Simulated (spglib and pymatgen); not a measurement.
Space group P321 (No. 150); a = 8.129 Å, b = 8.129 Å, c = 4.473 Å, α = 90.00°, β = 90.00°, γ = 120.00°

```json
[
 {"atom": "Li", "site": "3f", "symmetry": ".2.", "x": "0.7026", "y": "0.7026", "z": "0.5000"},
 {"atom": "Li", "site": "3e", "symmetry": ".2.", "x": "0.0000", "y": "0.6324", "z": "0.0000"},
 {"atom": "Si", "site": "1a", "symmetry": "32.", "x": "0.0000", "y": "0.0000", "z": "0.0000"},
 {"atom": "Si", "site": "2d", "symmetry": "3..", "x": "0.3333", "y": "0.6667", "z": "0.4881"},
 {"atom": "F", "site": "6g", "symmetry": "1", "x": "0.1034", "y": "0.1981", "z": "0.2150"},
 {"atom": "F", "site": "6g", "symmetry": "1", "x": "0.1359", "y": "0.5538", "z": "0.2718"},
 {"atom": "F", "site": "6g", "symmetry": "1", "x": "0.4684", "y": "0.2435", "z": "0.2959"}
]
```

List the strongest reflections for Cu Kα radiation (λ = 1.54184 Å).

Simulated powder pattern, Cu Kα, λ = 1.54184 Å (kinematic, ideal powder, no thermal factors, no anomalous dispersion; the 30 strongest lines at most, above 1 %, up to 2θ = 90°):

| 2θ (°) | d (Å) | I/Imax (%) | hkl |
|---|---|---|---|
| 19.85 | 4.473 | 5.7 | (0001) |
| 21.87 | 4.064 | 70 | (1 1 -2 0) |
| 23.57 | 3.775 | 58 | (0 1 -1 1)+(1 0 -1 1) |
| 29.70 | 3.008 | 6.9 | (1 1 -2 1) |
| 32.36 | 2.766 | 15 | (2 0 -2 1)+(0 2 -2 1) |
| 38.36 | 2.347 | 2.7 | (3 0 -3 0) |
| 39.40 | 2.287 | 6.9 | (1 2 -3 1)+(2 1 -3 1) |
| 40.33 | 2.236 | 11 | (0002) |
| 43.55 | 2.078 | 100 | (3 0 -3 1)+(0 3 -3 1) |
| 48.21 | 1.888 | 2.3 | (2 0 -2 2)+(0 2 -2 2) |
| 51.04 | 1.789 | 3.9 | (1 3 -4 1)+(3 1 -4 1) |
| 56.87 | 1.619 | 36 | (3 0 -3 2)+(0 3 -3 2) |
| 60.99 | 1.519 | 5.9 | (2 3 -5 1)+(3 2 -5 1) |
| 61.67 | 1.504 | 8.4 | (2 2 -4 2) |
| 63.22 | 1.471 | 4.1 | (3 1 -4 2)+(1 3 -4 2) |
| 64.09 | 1.453 | 8.6 | (4 1 -5 1)+(1 4 -5 1) |
| 69.36 | 1.355 | 19 | (3 3 -6 0) |
| 72.70 | 1.301 | 6.8 | (1 2 -3 3)+(2 1 -3 3) |
| 74.39 | 1.275 | 3.1 | (4 2 -6 1)+(2 4 -6 1) |
| 75.01 | 1.266 | 5.4 | (4 1 -5 2)+(1 4 -5 2) |
| 75.55 | 1.258 | 8.3 | (0 3 -3 3)+(3 0 -3 3) |
| 78.63 | 1.217 | 2.2 | (1 5 -6 1)+(5 1 -6 1) |
| 81.17 | 1.185 | 2.2 | (3 1 -4 3)+(1 3 -4 3) |
| 83.41 | 1.159 | 1.5 | (3 3 -6 2) |
| 85.32 | 1.138 | 2.2 | (0 4 -4 3)+(4 0 -4 3) |
| 85.57 | 1.135 | 5.1 | (0 6 -6 1)+(6 0 -6 1) |
| 86.29 | 1.127 | 4.3 | (5 2 -7 0) |
| 86.95 | 1.120 | 2.0 | (3 4 -7 1)+(4 3 -7 1) |
| 87.17 | 1.118 | 2.3 | (0004) |
| 89.70 | 1.093 | 1.4 | (2 5 -7 1)+(5 2 -7 1) |

Structure: Materials Project mp-1193269, relaxed with DFT. (spglib and pymatgen; tolerance 0.01 Å.)
